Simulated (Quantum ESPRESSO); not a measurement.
Field gradients of BaTiSO$_{2}$ from a PBE PAW density (pw.x of a modified build of Quantum ESPRESSO, JTH datasets) with the all-electron reconstruction of Petrilli and co-workers, 22.5 Ha, k-mesh 6×6×6 through Γ:

```yaml
crystal:
  lattice:
    - [4.80960, 0.00000, 0.00000]
    - [0.00000, 4.13058, 0.00000]
    - [0.00000, 0.00000, 4.13058]
  atoms:
    - { symbol: Ba, position: [0.50000, 0.50000, 0.50000] }
    - { symbol: Ti, position: [0.00000, 0.00000, 0.00000] }
    - { symbol: S, position: [0.50000, 0.00000, 0.00000] }
    - { symbol: O, position: [0.00000, 0.50000, 0.00000] }
    - { symbol: O, position: [0.00000, 0.00000, 0.50000] }
```
The cell was made here from a computed Materials Project entry: one of 3 O replaced by S, cell and atoms relaxed (PBE without dispersion, pw.x of Quantum ESPRESSO, symmetry kept). The parent is BaTiO3 in Pm-3m. The swapped cell is a model, not a known phase. Stability against distortions was not tested. The run has no spin polarisation.

Vzz is the sum of three terms, each taken along its main axis: the smooth valence density, the ions (nucleus and frozen core) with the augmentation charges of all other spheres, and the all-electron minus smooth density in the atom's own sphere. The split hangs on the datasets.  Cores are frozen. Against all-electron runs on small test molecules, this scheme's |Vzz| missed by −3 % on S, −2 to +6 % on O. Ba, Ti had no test against all-electron runs. Spin–orbit coupling is left out, a limit on Ba.

```csv
site,smooth valence density,ions and other spheres,own sphere,Vzz (a.u.)
Ba (atom 1),0.041,-0.040,(withheld),(withheld)
Ti (atom 2),0.097,-0.079,(withheld),(withheld)
S (atom 3),-0.081,0.109,(withheld),(withheld)
"O (atoms 4, 5)",0.104,-0.199,(withheld),(withheld)
```

Question: Fill in the missing entries.

Answer: 
- Ba (atom 1), own sphere: 1.086
- Ba (atom 1), Vzz (a.u.): 1.087
- Ti (atom 2), own sphere: 0.419
- Ti (atom 2), Vzz (a.u.): 0.437
- S (atom 3), own sphere: 0.626
- S (atom 3), Vzz (a.u.): 0.653
- O (atoms 4, 5), own sphere: -0.304
- O (atoms 4, 5), Vzz (a.u.): -0.399
